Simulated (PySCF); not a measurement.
Gas-phase reaction: BCl + NH3 + Cl2 = BCl3.NH3

Computed with PySCF and rigid-rotor harmonic-oscillator thermochemistry at 1 bar. † marks an energy on the PBE0/def2-TZVP geometry and frequencies; other levels use their own. MP2 and CCSD(T) freeze the core. All species are closed-shell singlets. Adducts (BCl3.NH3) have no counterpoise correction, and HF, PBE, BLYP, B3LYP and PBE0 lack dispersion. BCl3.NH3: computed as isolated molecules; such fragments, hydroxides, amides, oligomers or adducts are transient or little studied in the gas. MP2 isn't extrapolated to the basis-set limit. CCSD(T) isn't extrapolated to the basis-set limit.

| level | ΔH°(298 K), kJ |
|---|---|
| CCSD(T)/def2-TZVPP† | -680 |
| HF/def2-TZVP† | (withheld) |
| MP2/def2-TZVPP† | (withheld) |
| PBE0/def2-QZVP† | -701 |
| PBE0/def2-TZVP | -708 |
| r2SCAN/def2-TZVP† | (withheld) |
| LDA/def2-TZVP† | (withheld) |
| ωB97M-V/def2-TZVP† | -695 |

Problem. Fill in the missing entries.

Solution. 
- HF/def2-TZVP†, ΔH°(298 K), kJ: -646
- MP2/def2-TZVPP†, ΔH°(298 K), kJ: -734
- r2SCAN/def2-TZVP†, ΔH°(298 K), kJ: -718
- LDA/def2-TZVP†, ΔH°(298 K), kJ: -781
